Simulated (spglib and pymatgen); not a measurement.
Film: CsSmS2, R-3m, hexagonal axes (No. 166), a = b = 4.1729 Å, c = 24.3148 Å, α = β = 90.00°, γ = 120.00°.

Substrate: GaAs, F-43m (No. 216), a = b = c = 5.7502 Å, α = β = γ = 90.00°; face (110).

Find a small coincidence cell for low-index faces of CsSmS2 on GaAs (110), and its misfit.

Several could match; the one computed here: lattice matching after Zur and McGill, cells up to 250 Å², about 3 % in length and 1 % in angle, strain as put on the film; geometry alone, chemistry at the interface ignored.

```json
[
 {"film face": "(001)", "film meshes": "8", "substrate meshes": "5", "area (Å²)": "116.9", "side 1 (Å)": "4.07", "side 2 (Å)": "28.75", "angle (°)": "90.0", "strain 1 (%)": "-2.6", "strain 2 (%)": "-0.6"},
 {"film face": "(100)", "film meshes": "none", "substrate meshes": "–", "area (Å²)": "–", "side 1 (Å)": "–", "side 2 (Å)": "–", "angle (°)": "–", "strain 1 (%)": "–", "strain 2 (%)": "–"},
 {"film face": "(110)", "film meshes": "2", "substrate meshes": "5", "area (Å²)": "116.9", "side 1 (Å)": "7.04", "side 2 (Å)": "16.76", "angle (°)": "82.0", "strain 1 (%)": "-2.6", "strain 2 (%)": "+2.3"},
 {"film face": "(012)", "film meshes": "2", "substrate meshes": "3", "area (Å²)": "70.1", "side 1 (Å)": "4.07", "side 2 (Å)": "17.25", "angle (°)": "90.0", "strain 1 (%)": "-2.6", "strain 2 (%)": "+2.0"}
]
```

GaAs: Structure: Materials Project mp-2534, relaxed with DFT.

Coordinates from mp-9082 of the Materials Project (computed, not measured). (spglib and pymatgen; tolerance 0.01 Å.)
